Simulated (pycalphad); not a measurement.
## Solubility of Al in BCC_A2 Ta

Source of the numbers: pycalphad with the COST 507 light-alloy database (1999); pressure 1 atm. No gas phase is included, though pure Al would boil below 3050 K. The database dates from 1999; later assessments differ in places, in temperatures and in the compounds included. Kinetics are ignored, which matters at the lower temperatures.

Each column gives the Al content (wt.%) of the matrix in two-phase equilibrium with that one phase alone, all others suspended, so the columns of phases that are not stable there are metastable solubilities; "dissolved" means that the alloy named is a single phase.

```
T (K)  against SIGMA  stable phases of Ta-2.564Al (wt.%)
-----  -------------  ----------------------------------
500            0.011                      BCC_A2 + SIGMA
820            0.099                      BCC_A2 + SIGMA
1140            0.29                      BCC_A2 + SIGMA
1460            0.59                      BCC_A2 + SIGMA
1780             1.0                      BCC_A2 + SIGMA
2090             1.6                      BCC_A2 + SIGMA
2410             2.5                     BCC_A2 + LIQUID
2730       dissolved                     BCC_A2 + LIQUID
```

Task: Fit ln x(Al) against 1/T for the solubility against SIGMA (mole fractions, points under 5 at.%).

Result: The slope gives Q ≈ 25 kJ per mole of dissolved Al, with a prefactor of about 0.28; the line misses the points by up to 7.4 %.

Database names, with the compositions (at.%) that they take in these runs: SIGMA: Ta 72 Al 27. BCC_A2 is bcc.
